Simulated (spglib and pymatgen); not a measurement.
```cif
data_Lu2Zr6
_chemical_formula_sum 'Lu2 Zr6'
_space_group_name_H-M_alt 'P63/mmc'
_space_group_IT_number 194
_space_group_name_Hall '-P 6c 2c'
_cell_length_a 6.61721
_cell_length_b 6.61721
_cell_length_c 5.17677
_cell_angle_alpha 90.000
_cell_angle_beta 90.000
_cell_angle_gamma 120.000
loop_
_atom_site_label
_atom_site_type_symbol
_atom_site_symmetry_multiplicity
_atom_site_Wyckoff_symbol
_atom_site_fract_x
_atom_site_fract_y
_atom_site_fract_z
_atom_site_occupancy
Lu1 Lu 2 d 0.66667 0.33333 0.25000 1
Zr1 Zr 6 h 0.16361 0.32722 0.25000 1
```

### Question
Describe the stacking of atomic layers parallel to (100) and the surface mesh of an ideal cut.

### Answer
Surface mesh 5.177 Å × 6.617 Å, angle 90.0°, area 34.26 Å². The stacking repeats (up to a lateral shift) every 5.731 Å. Layers (atoms within 0.1 Å grouped), per mesh:

| layer | height (Å) | atoms | gap to next (Å) |
|---|---|---|---|
| 1 | 0.02 | Lu Zr | 0.96 |
| 2 | 0.97 | Zr2 | 1.88 |
| 3 | 2.85 | Zr2 | 0.96 |
| 4 | 3.80 | Zr Lu | 1.95 |

Structure: Materials Project mp-1185530, relaxed with DFT. By spglib and pymatgen, symprec 0.01 Å.
